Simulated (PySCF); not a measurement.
CF₃I. Atoms are numbered in the order given.

```xyz
5

F      1.0728    -0.6194    -1.6433
C      0.0000     0.0000    -1.1914
F      0.0000     1.2387    -1.6433
F     -1.0728    -0.6194    -1.6433
I      0.0000     0.0000     0.9720
```

The structure is a stationary point at PBE0-D3(BJ)/def2-SVP. The def2 effective core potentials stand for the cores of I; spin–orbit coupling is left out.

Level of theory: PBE0-D3(BJ)/def2-SVP (PySCF).

Frequencies are harmonic and unscaled.

Modes within 1.5 cm⁻¹ of each other (mostly degenerate sets) share a row, with their intensities summed.

```
mode  ν (cm⁻¹)  IR (km/mol)  Raman (Å⁴/amu)  depolarisation  moving atoms (share of kinetic energy)
----  --------  -----------  --------------  --------------  --------------------------------------
1–2        272          0.0             3.0            0.75                                  F 89 %
3          285          0.2             8.3            0.28                          F 58 %, I 35 %
4–5        552          3.2             2.2            0.75                           F 91 %, C 8 %
6          767         69.9             5.6            0.04                          F 76 %, C 23 %
7         1105        638.8             5.7            0.56                          C 63 %, F 37 %
8–9       1281        546.6             0.6            0.75                          C 74 %, F 26 %
```
